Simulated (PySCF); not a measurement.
Gas-phase reaction: 3 C₃H₄ (propyne) + 5 SiH₄ → 3 H₂CSiH₂ + 2 (CH₃)₃SiH

Method: PySCF energies plus ideal-gas RRHO corrections (1 bar). † marks an energy on the PBE0/def2-TZVP geometry and frequencies; other levels use their own. MP2 freezes the core. All species are closed-shell singlets. H₂CSiH₂: computed as isolated molecules; such fragments, hydroxides, amides, oligomers or adducts are transient or little studied in the gas. MP2 isn't extrapolated to the basis-set limit.

PBE/def2-TZVP† gives ΔH°(298 K) = -459 kJ.

Problem. What do PBE0/def2-TZVP, ωB97M-V/def2-TZVP†, MP2/def2-TZVPP† give?

Solution. PBE0/def2-TZVP: -471 kJ; ωB97M-V/def2-TZVP†: -441 kJ; MP2/def2-TZVPP†: -429 kJ. For scale, ΔH°(298 K) is -459 kJ at this level, -441 kJ at ωB97M-V/def2-TZVP†, and runs from -582 to 86 kJ over the 18 levels computed.
